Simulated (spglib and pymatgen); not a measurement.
A powder of Y5Ga3 is hexagonal.

Simulated powder pattern, Cu Kα, λ = 1.54184 Å (kinematic, ideal powder, no thermal factors, no anomalous dispersion; the 18 strongest lines at most, above 1 %, up to 2θ = 90°):

```
2θ (°)  I/Imax (%)
------  ----------
11.85          9.9
27.06           21
29.63           19
31.69           30
34.24          100
34.56           99
36.07           56
45.91           15
50.58           22
52.79           29
55.39           13
55.79           13
56.65           15
66.20          7.7
68.25           17
69.02           12
71.80          8.0
80.39          8.3
```

Index the lines and give the lattice centring and cell parameters.

Centring P, a = b = 8.6257 Å, c = 6.5915 Å, α = β = 90.00°, γ = 120.00°. Lines: 11.85° (1 0 -1 0), 27.06° (0002), 29.63° (1 0 -1 2), 31.69° (2 1 -3 0), 34.24° (1 1 -2 2), 34.56° (2 1 -3 1), 36.07° (3 0 -3 0), 45.91° (3 1 -4 1), 50.58° (2 2 -4 2), 52.79° (2 1 -3 3), 55.39° (3 2 -5 1), 55.79° (0004), 56.65° (4 0 -4 2), 66.20° (4 2 -6 0), 68.25° (3 0 -3 4), 69.02° (5 0 -5 2), 71.80° (5 1 -6 1), 80.39° (2 1 -3 5). The structure behind the pattern has space group P6₃/mcm (No. 193); the lines alone need not fix it.

Coordinates from mp-510521 of the Materials Project (computed, not measured). Analysis: spglib and pymatgen, 0.01 Å.
